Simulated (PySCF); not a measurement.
Gas-phase reaction: 2 SbH₃ + 5 Cl₂ ⇌ 2 SbCl₅ + 3 H₂

Computed with PySCF (xtb for GFN2) and rigid-rotor harmonic-oscillator thermochemistry at 1 bar. † marks an energy on the PBE0/def2-TZVP geometry and frequencies; other levels use their own. CCSD(T) freezes the core. All species are closed-shell singlets. B3LYP is the form with VWN-RPA correlation. Sb: scalar-relativistic def2 core potential, no spin-orbit coupling. CCSD(T) isn't extrapolated to the basis-set limit. The harmonic model lacks anharmonicity and excited electronic states, which grow with temperature; levels with a mode under 35 cm⁻¹ are left out. Soft modes under 120 cm⁻¹ make the harmonic entropy rough for SbCl₅.

ΔH° and ΔS° at 298 K: B3LYP/def2-TZVP† -951 kJ, -378 J/K; CCSD(T)/def2-SVP† -1010 kJ, -378 J/K; GFN2-xTB -971 kJ, -325 J/K.

Problem. With the heat capacities included, give log10 K (1 bar) at 500, 600, 1000, 1400, 1800 K from B3LYP/def2-TZVP†, CCSD(T)/def2-SVP†, GFN2-xTB.

Solution. 
```
T (K)  B3LYP/def2-TZVP†  CCSD(T)/def2-SVP†  GFN2-xTB
-----  ----------------  -----------------  --------
500                80.0               86.3      84.9
600                63.8               69.0      68.3
1000               31.6               34.8      35.4
1400               18.1               20.3      21.5
1800               10.6               12.3      13.8
```
